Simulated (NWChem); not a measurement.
Molecule: C₂H₅ClF₂Si; SMILES CC(F)(F)[SiH2]Cl

```xyz
11

C     -1.1952    -1.2037     1.0340
C     -0.1175    -1.0459    -0.0001
F     -0.6690    -1.1588    -1.2443
F      0.7847    -2.0741     0.1220
Si     0.9412     0.5610     0.0499
Cl    -0.3232     2.1946    -0.0515
H     -1.9299    -0.3922     0.9413
H     -1.6985    -2.1693     0.8754
H     -0.7643    -1.1843     2.0447
H      1.8547     0.5640    -1.1209
H      1.6909     0.6128     1.3341
```
Atoms are numbered in this order, from 1.

Program: NWChem. Medium grid unless said otherwise, to which SCAN and Minnesota functionals are sensitive. Geometry: optimised at PBE0/def2-SVP. Hybrids' shares of exact exchange are those that their runs print; pure functionals count as 0. The functionals differ in more than this share.

```
row              share of exact exchange  highest occupied level (eV)
---------------  -----------------------  ---------------------------
PBE/def2-SVP                        0.00                        -6.87
BLYP/def2-SVP                       0.00                        -6.73
TPSSh/def2-SVP                      0.10                        -7.67
B3LYP/def2-SVP                      0.20                        -8.17
M06-2X/def2-SVP                     0.54                     withheld
```

Problem. Fit a straight line of the last column on the one before it, predict the withheld value, and compare with the run.

Solution. 
1. Means of the 4 shown rows: x = 0.075, y = -7.360. Slope Σ(x − x̄)(y − ȳ)/Σ(x − x̄)² = -0.1930/0.02750 = -7.018; intercept -6.834.
2. The shown rows scatter about the line by 0.093 (root mean square); the largest residual is -0.13, at TPSSh/def2-SVP.
3. At x = 0.54 (M06-2X/def2-SVP; beyond the shown range) the line gives -10.62.
4. The run gives -9.82, +0.80 from the line, 8.6 times the scatter.
